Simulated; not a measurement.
A run for the program: R-wB97M-V/def2-TZVPPD on PH3 (SMILES P) with ghost functions, monomers drawn apart or pushed together. Files ending in .json are basis or fitting sets from the Basis Set Exchange.

Input for the program:
```yaml
crystal:
  periodic: [false, false, false]
  atoms:
    - {symbol: P, position_ang: [-0.64709614, -0.62449912, 0.24138544]}
    - {symbol: H, position_ang: [0.13737804, 0.54746837, 0.10940676]}
    - {symbol: H, position_ang: [0.47675753, -1.48112632, 0.33871366]}
    - {symbol: H, position_ang: [-0.79517423, -0.80731467, -1.15684505]}
basis:
  gaussian:
    orbitals: def2-TZVPPD.json
    ghost_atoms:
      - {symbol: C, position_ang: [-0.42689692, -0.24093226, 3.30151962]}
      - {symbol: N, position_ang: [0.69744304, -0.04102396, 3.40315820]}
      - {symbol: H, position_ang: [-1.47167557, -0.42787860, 3.19651791]}
hamiltonian:
  xc: {name: wB97M-V}
scf: {lower_state_search: off}
```

The log:

```
WARN dft: RAYON_NUM_THREADS=2 ignored (pool sized by the plan → 2); use --threads N
Functional definition: wB97M-V
these checks for a lower state are left out or cut short: stability, starts, cluster_reference, orbital_swaps, neighbouring_geometries, increment
integrals: 0.11 GiB planned
887 factors; their error is unknown
integrals: 0.14 GiB planned
256 factors; integrals over basis functions are off by at most 3.9e-5 eV
mean field: 0.94 GiB planned
mean field evaluation 1: about -9336.4479 eV, gradient 7.1e0 eV
mean field evaluation 2: about -9336.6314 eV, gradient 3.4e0 eV
mean field evaluation 4: about -9336.6605 eV, gradient 1.7e-1 eV
mean field evaluation 8: about -9336.6632 eV, gradient 3.2e-2 eV
mean field -9336.66317956 eV, -343.1160432312 hartree, gradient 9.4e-6 eV, S^2 0.000000; 0 other end points of the search recorded, 0 dependent functions left out
reference -9336.66322646 eV, -343.1160449549 hartree; 9, 9 occupied and 181, 181 virtual orbitals, 887 factors
Total energy: -9336.66322646 eV, -343.1160449549 hartree
Checks for a lower state left out: stability, starts, cluster_reference, orbital_swaps, neighbouring_geometries, increment
```

The run converged.

Cost: about 9 core-seconds (a rough figure).
